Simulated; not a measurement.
DFT, PBE, plane waves, the program's default PAW files: NaAlSe2, atoms displaced (from the phase in space group 140, mp-10166) (Na2Al2Se4), 8 atoms. Basis and mesh were picked for this test and aren't claimed converged.

- cell: 6.25, 6.25, 6.25 Å; 104.9, 104.9, 119.1°
- distance to the nearest atom: 2.35 to 3.10 Å
- task: single point
- k mesh: 6×6×4
- hamiltonian.xc: pbe
- kind of files: paw
- scf.occupations.method: fermi_dirac
- scf.occupations.width: 0.05 eV
- output.forces: true
- binding of workers (--pin): off
- k-point pools (--kpoint-pools): 1
- memory maximum (--max-ram): 8GiB
- accuracy: medium (default)
- basis.precision: auto (default)
- basis.xc_grid: 2 (default)
- scf.mixing.algorithm: auto (default)
- scf.mixing.preconditioner: auto (default)
- scf.convergence.dr2_threshold: 1.84239e-07 (default)
- scf.lower_state_search: light (default)
- k-points after symmetry: 76
- bands at the start: 52
- electrons: 88
- plane waves at Γ: 3655
- cutoff (eV): 420
- FFT grid: 45×45×45
- symmetry operations: 1

One run each.

All on 4 threads. Base settings, kept where nothing else is said: scf.eigensolver.kind = auto (default), scf.eigensolver.mixed_precision = false (default), scf.eigensolver.cushion = auto (default), scf.eigensolver.full_accuracy = false (default), scf.algorithm = auto (default) (scf.eigensolver.max_subspace_factor, scf.eigensolver.real_solve not set). The settings tried:
- scf.eigensolver.kind = davidson, scf.eigensolver.max_subspace_factor = 2
- scf.algorithm = density_mixing
- scf.eigensolver.real_solve = false
- scf.eigensolver.kind = davidson
- scf.eigensolver.kind = davidson, scf.eigensolver.max_subspace_factor = 6
- scf.eigensolver.kind = davidson, scf.eigensolver.mixed_precision = true
- scf.eigensolver.full_accuracy = true
- the base settings
- scf.eigensolver.kind = davidson, scf.eigensolver.cushion = true
- scf.algorithm = direct_min
- scf.eigensolver.mixed_precision = true

**Question.** Predict which of these converge in the fewest applications of H to a band.

**Answer.** Fewest applications of H to a band, with those close behind: scf.eigensolver.real_solve = false (58345); the base settings (58428); scf.algorithm = density_mixing (58428). Most among those that reach the base run's result: scf.algorithm = direct_min (152285). All converged.

| setting | applications of H to a band | SCF iterations (all cycles of the run, searches included) | end |
|---|---|---|---|
| scf.eigensolver.real_solve = false | 58345 | 6 | converged |
| the base settings | 58428 | 6 | converged |
| scf.algorithm = density_mixing | 58428 | 6 | converged |
| scf.eigensolver.kind = davidson | 81778 | 6 | converged |
| scf.eigensolver.kind = davidson, scf.eigensolver.max_subspace_factor = 6 | 81778 | 6 | converged |
| scf.eigensolver.kind = davidson, scf.eigensolver.mixed_precision = true | 81784 | 6 | converged |
| scf.eigensolver.mixed_precision = true | 81784 | 6 | converged |
| scf.eigensolver.kind = davidson, scf.eigensolver.cushion = true | 87294 | 6 | converged |
| scf.eigensolver.kind = davidson, scf.eigensolver.max_subspace_factor = 2 | 98709 | 6 | converged |
| scf.eigensolver.full_accuracy = true | 114641 | 6 | converged |
| scf.algorithm = direct_min | 152285 | 5 | converged |

An iteration's cost differs between solvers, so these counts don't give the time.

Keys are those of the program.
